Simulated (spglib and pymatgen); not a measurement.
## Na2CS3: a form to analyse

```
CELL_PARAMETERS angstrom
      5.08214    -3.19754     0.00000
      5.08214     3.19754     0.00000
     -2.55425     0.00000     8.24193
ATOMIC_POSITIONS crystal
  Na 0.43122 0.83308 0.60894
  Na 0.56878 0.16692 0.39106
  Na 0.16692 0.56878 0.89106
  Na 0.83308 0.43122 0.10894
  C  0.91133 0.08867 0.75000
  C  0.08867 0.91133 0.25000
  S  0.64146 0.35854 0.75000
  S  0.35854 0.64146 0.25000
  S  0.91722 0.82166 0.61461
  S  0.08278 0.17834 0.38539
  S  0.17834 0.08278 0.88539
  S  0.82166 0.91722 0.11461
```

**Question.** Give the reciprocal lattice vectors (with 2π) and the volume of the Brillouin zone.

**Answer.** rows in 1/Å:
```
 0.6182  -0.9825   0.1916
 0.6182   0.9825   0.1916
 0.0000   0.0000   0.7623
```

Zone volume 0.9260 Å⁻³.

**Question.** How many irreducible k-points remain of a Γ-centred 4×4×4 mesh, with time reversal?

**Answer.** 24 of 64.

Structure: Materials Project mp-28810, relaxed with DFT. By spglib and pymatgen, symprec 0.01 Å.
